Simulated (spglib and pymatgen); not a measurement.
Total pair distribution g(r) of the ideal crystal, all pairs weighted alike, broadened by a Gaussian of σ = 0.08 Å:

(r (Å), g(r)): (2.9, 0.00); (3.0, 0.10); (3.1, 0.67); (3.2, 1.80); (3.3, 4.36); (3.4, 5.32); (3.5, 3.03); (3.6, 1.23); (3.7, 1.43); (3.8, 1.59); (3.9, 1.10); (4.0, 0.86); (4.1, 1.29); (4.2, 0.77); (4.3, 0.16); (4.4, 0.19); (4.5, 0.94); (4.6, 1.13); (4.7, 0.94); (4.8, 1.05); (4.9, 0.32); (5.0, 0.02); (5.1, 0.01); (5.2, 0.12); (5.3, 0.29); (5.4, 0.15); (5.5, 0.07); (5.6, 0.61); (5.7, 1.75); (5.8, 1.92); (5.9, 2.06); (6.0, 1.68)

Task: Pick the candidate that matches the pair distribution.
A) Bi2Te3, R-3m, hexagonal axes (No. 166), a = b = 4.4181 Å, c = 32.2573 Å, α = β = 90.00°, γ = 120.00°
B) CaBi2, Cmcm (No. 63), a = 4.7782 Å, b = 17.2407 Å, c = 4.5592 Å, α = β = γ = 90.00°
C) CaI2, P-3m1 (No. 164), a = b = 4.5290 Å, c = 7.2098 Å, α = β = 90.00°, γ = 120.00°
D) Ca2Si, Fm-3m (No. 225), a = b = c = 7.1705 Å, α = β = γ = 90.00°

Result: B, CaBi2, Cmcm (No. 63), a = 4.7782 Å, b = 17.2407 Å, c = 4.5592 Å, α = β = γ = 90.00°

Other candidates: CaI2, DFT-relaxed, Materials Project mp-30031; Ca2Si, DFT-relaxed, Materials Project mp-1009733; Bi2Te3, DFT-relaxed, Materials Project mp-34202.

Structure: Materials Project mp-1077466, relaxed with DFT. (spglib and pymatgen; tolerance 0.01 Å.)
